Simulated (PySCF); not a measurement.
Bonds broken one at a time in the series SiH2Cl-X. All species are isolated molecules in the gas phase. One relaxed conformer stands for each flexible species; it need not be the lowest. Strings in code marks are SMILES.

All values below come from PBE-D3(BJ)/def2-TZVP // B3LYP-D3(BJ)/def2-TZVP run with PySCF 2.14.0. 

```json
[
 {"species": "whole molecule (`Cl[SiH2]Cl`)", "dipole moment (D)": "1.11"},
 {"species": "whole molecule (`Cl[SiH2]Br`)", "dipole moment (D)": "1.07"},
 {"species": "whole molecule (`Cl[SiH2]I`)", "dipole moment (D)": "0.94"},
 {"species": "whole molecule (`[SiH2](O)Cl` (H–O–Si–Cl torsion 60°))", "dipole moment (D)": "–"},
 {"species": "radical fragment (`[SH]`)", "dipole moment (D)": "0.87"},
 {"species": "radical fragment (`[BH2]`)", "dipole moment (D)": "0.51"}
]
```
